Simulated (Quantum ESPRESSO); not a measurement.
Output of a Quantum ESPRESSO run (abridged):

```
     file Lu.pbe-spdn-kjpaw_psl.1.0.0.UPF: wavefunction(s)  5S 5P 5D renormalized
     Message from routine setup:
     using ibrav=0 with symmetry is DISCOURAGED, use correct ibrav instead
     G-vector sticks info
     --------------------
     sticks:   dense  smooth     PW     G-vecs:    dense   smooth      PW
     Sum        1201     595    187                53611    18917    3067

     bravais-lattice index     =            0
     lattice parameter (alat)  =       6.6140  a.u.
     unit-cell volume          =     397.3345 (a.u.)^3
     number of atoms/cell      =            2
     number of atomic types    =            1
     number of electrons       =        22.00
     number of Kohn-Sham states=           15
     kinetic-energy cutoff     =      50.0000  Ry
     charge density cutoff     =     400.0000  Ry
     scf convergence threshold =      1.0E-10
     mixing beta               =       0.7000
     number of iterations used =            8  plain     mixing
     Exchange-correlation= SLA  PW   PBX  PBC
                           (   1   4   3   4   0   0   0)

     crystal axes: (cart. coord. in units of alat)
               a(1) = (   0.500000  -0.866025   0.000000 )
               a(2) = (   0.500000   0.866025   0.000000 )
               a(3) = (   0.000000   0.000000   1.585714 )

     reciprocal axes: (cart. coord. in units 2 pi/alat)
               b(1) = (  1.000000 -0.577350  0.000000 )
               b(2) = (  1.000000  0.577350 -0.000000 )
               b(3) = ( -0.000000  0.000000  0.630631 )

     ./Lu.pbe-spdn-kjpaw_psl.1.0.0.UPF
     Pseudo is Projector augmented-wave + core cor, Zval = 11.0
     Shape of augmentation charge: PSQ
     Using radial grid of 1271 points,  6 beta functions with:
     Q(r) pseudized with 0 coefficients

     atomic species   valence    mass     pseudopotential
     Lu               11.00   174.96680     Lu( 1.00)

     24 Sym. Ops., with inversion, found (12 have fractional translation)

   Cartesian axes

     site n.     atom                  positions (alat units)
         1        Lu     tau(   1) = (   0.5000000   0.2886751   0.3964286  )
         2        Lu     tau(   2) = (   0.5000000  -0.2886751   1.1892857  )

     number of k points=    56  Gaussian smearing, width (Ry)=  0.0147
                       cart. coord. in units 2pi/alat
        k(    1) = (   0.0000000   0.0000000   0.0000000), wk =   0.0033333
        k(    2) = (   0.0000000   0.0000000   0.1051051), wk =   0.0066667
        k(    3) = (   0.0000000   0.0000000   0.2102102), wk =   0.0066667
   [... 53 lines left out ...]

     Dense  grid:    53611 G-vectors     FFT dimensions: (  45,  45,  72)

     Smooth grid:    18917 G-vectors     FFT dimensions: (  30,  30,  48)

     Initial potential from superposition of free atoms

     starting charge      21.9686, renormalised to      22.0000

     Self-consistent Calculation

     iteration #  1     ecut=    50.00 Ry     beta= 0.70
     Davidson diagonalization with overlap
     ethr =  1.00E-02,  avg # of iterations =  2.0

     Threshold (ethr) on eigenvalues was too large:
     Diagonalizing with lowered threshold

     Davidson diagonalization with overlap
     ethr =  8.87E-05,  avg # of iterations =  2.6

     total energy              =   -1334.86515930 Ry
     estimated scf accuracy    <       0.02421080 Ry

     iteration #  2     ecut=    50.00 Ry     beta= 0.70
     Davidson diagonalization with overlap
     ethr =  1.10E-04,  avg # of iterations =  2.0

     total energy              =   -1334.86842452 Ry
     estimated scf accuracy    <       0.00073822 Ry

     iteration #  3     ecut=    50.00 Ry     beta= 0.70
     Davidson diagonalization with overlap
     ethr =  3.36E-06,  avg # of iterations =  2.0

     total energy              =   -1334.86846159 Ry
     estimated scf accuracy    <       0.00004065 Ry

   [... 2 blocks of this kind left out ...]

     iteration #  6     ecut=    50.00 Ry     beta= 0.70
     Davidson diagonalization with overlap
     ethr =  1.91E-10,  avg # of iterations =  2.9

     total energy              =   -1334.86847060 Ry
     estimated scf accuracy    <          1.6E-09 Ry

     iteration #  7     ecut=    50.00 Ry     beta= 0.70
     Davidson diagonalization with overlap
     ethr =  7.13E-12,  avg # of iterations =  3.6

     End of self-consistent calculation

          k = 0.0000 0.0000 0.0000 (  2333 PWs)   bands (ev):

   -45.9716 -45.9395 -16.9225 -16.5076 -16.5076 -16.4315 -16.4315 -16.4092
     4.1037   7.6876  10.6088  12.3423  12.3423  12.6129  13.0391

          k = 0.0000 0.0000 0.1051 (  2381 PWs)   bands (ev):

   -45.9694 -45.9417 -16.8898 -16.5027 -16.5027 -16.4454 -16.4367 -16.4367
     4.3026   7.4151  10.5949  12.2537  12.2537  12.3991  12.8732

   [... 54 blocks of this kind left out ...]

     the Fermi energy is    10.0946 ev

!    total energy              =   -1334.86847060 Ry
     estimated scf accuracy    <          1.7E-11 Ry
     smearing contrib. (-TS)   =      -0.00534542 Ry
     internal energy E=F+TS    =   -1334.86312518 Ry

     The total energy is F=E-TS. E is the sum of the following terms:
     one-electron contribution =     -42.23128003 Ry
     hartree contribution      =      28.15612399 Ry
     xc contribution           =    -112.02314090 Ry
     ewald contribution        =    -119.76752984 Ry
     one-center paw contrib.   =   -1088.99729839 Ry

     convergence has been achieved in   7 iterations

     Forces acting on atoms (cartesian axes, Ry/au):

     atom    1 type  1   force =     0.00000000   -0.00000000    0.00000000
     atom    2 type  1   force =     0.00000000    0.00000000    0.00000000

     Total force =     0.000000     Total SCF correction =     0.000000

          total   stress  (Ry/bohr**3)                   (kbar)     P=       -2.20
   0.00001079  -0.00000000   0.00000000            1.59       -0.00        0.00
   0.00000000   0.00001079   0.00000000            0.00        1.59        0.00
   0.00000000   0.00000000  -0.00006637            0.00        0.00       -9.76

   JOB DONE.
```

Question: Reconstruct the input of this run.

Answer: Other spellings and defaults could give the same log, and not every line can be read from it. The input that was run (DFT, PBE, plane waves, PSlibrary PAW (PBE) pseudopotentials):

```fortran
&CONTROL
 calculation = 'scf',
 prefix = 'scf',
 outdir = './tmp/',
 pseudo_dir = './',
 tprnfor = .true.,
 tstress = .true.,
/
&SYSTEM
 ibrav = 0,
 celldm(1) = 6.6140414326,
 nat = 2,
 ntyp = 1,
 ecutwfc = 50,
 ecutrho = 400,
 occupations = 'smearing',
 smearing = 'gaussian',
 degauss = 0.0147,
/
&ELECTRONS
 conv_thr = 1e-10,
/
ATOMIC_SPECIES
Lu   174.9668  Lu.pbe-spdn-kjpaw_psl.1.0.0.UPF
ATOMIC_POSITIONS {angstrom}
Lu    1.7499999991    1.0103629705    1.3875000000
Lu    1.7499999991   -1.0103629705    4.1625000000
K_POINTS {automatic}
10 10 6  0 0 0
CELL_PARAMETERS {alat}
   0.5000000000    -0.8660254038     0.0000000000
   0.5000000000     0.8660254038     0.0000000000
   0.0000000000     0.0000000000     1.5857142866
```

The starting cell has typed, rounded lattice constants, without a prior relaxation at this level.
